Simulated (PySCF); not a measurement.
Gas-phase reaction: 3 Si(NH2)4 + Si ⇌ 4 SiH2(NH2)2 + 2 N2

Computed with PySCF and rigid-rotor harmonic-oscillator thermochemistry at 1 bar. † marks an energy on the PBE0/def2-TZVP geometry and frequencies; other levels use their own. MP2 and CCSD(T) freeze the core. 6-31G* has spherical d functions here. Open shells (unrestricted): Si (multiplicity 3, electronic degeneracy 9); the rest are closed-shell singlets. Spin-orbit splitting is ignored; it lowers the true energy and changes the entropy of Si. B3LYP is the form with VWN-RPA correlation. No R ln 2 is added for the mirror-image form of SiH2(NH2)2. Si(NH2)4, SiH2(NH2)2: computed as isolated molecules; such fragments, hydroxides, amides, oligomers or adducts are transient or little studied in the gas. MP2 isn't extrapolated to the basis-set limit; its ΔH°(298 K) is -59.3 kJ in def2-SVP and 56.6 kJ in def2-TZVPP. CCSD(T) isn't extrapolated to the basis-set limit. The harmonic model lacks anharmonicity and excited electronic states, which grow with temperature; levels with a mode under 35 cm⁻¹ are left out. Internal rotation in Si(NH2)4, SiH2(NH2)2 is treated as a harmonic vibration of one conformer, which makes the entropy rough.

ΔH° and ΔS° at 298 K: B3LYP/6-31G* -39 kJ, 362 J/K; CCSD(T)/def2-SVP† -76 kJ, 365 J/K; M06-2X/def2-TZVP† 83 kJ, 365 J/K; MP2/def2-SVP† -59 kJ, 365 J/K.

Task: With the heat capacities included, give log10 K (1 bar) at 600, 1400, 1600, 1800, 2500 K from B3LYP/6-31G*, CCSD(T)/def2-SVP†, M06-2X/def2-TZVP†, MP2/def2-SVP†.

Result: 
```csv
T (K),B3LYP/6-31G*,CCSD(T)/def2-SVP†,M06-2X/def2-TZVP†,MP2/def2-SVP†
600,22.0,25.4,11.5,23.9
1400,19.3,20.9,14.9,20.2
1600,19.0,20.4,15.2,19.8
1800,18.8,20.0,15.4,19.5
2500,18.2,19.1,15.7,18.7
```
